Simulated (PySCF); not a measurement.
Gas-phase reaction: 6 GeHCl3 → 4 GeCl4 + Ge2H6 + Cl2

Computed with PySCF and rigid-rotor harmonic-oscillator thermochemistry at 1 bar. † marks an energy on the PBE0/def2-TZVP geometry and frequencies; other levels use their own. CCSD(T) freezes the core. 6-31G* has spherical d functions here. All species are closed-shell singlets. B3LYP is the form with VWN-RPA correlation. Ge: all electrons, no relativistic terms. CCSD(T) isn't extrapolated to the basis-set limit; its ΔH°(298 K) is 314.2 kJ in def2-SVP and 311.9 kJ in def2-TZVPP. The harmonic model lacks anharmonicity and excited electronic states, which grow with temperature; levels with a mode under 35 cm⁻¹ are left out. Internal rotation in Ge2H6 is treated as a harmonic vibration of one conformer, which makes the entropy rough.

| level | ΔE electronic, kJ | ΔH°(298 K), kJ | ΔS°(298 K), J/K | ΔG°(800 K), kJ |
|---|---|---|---|---|
| B3LYP/6-31G* | 332 | 328 | -58 | 371 |
| CCSD(T)/def2-SVP† | 318 | 314 | -59 | 358 |
| CCSD(T)/def2-TZVPP† | 316 | 312 | -59 | 356 |
| HF/6-31G* | 389 | 382 | -61 | 428 |
| PBE/def2-TZVP† | 301 | 297 | -59 | 341 |
ΔH° is lowest at PBE/def2-TZVP† and highest at HF/6-31G*. No reference value is set beside these.
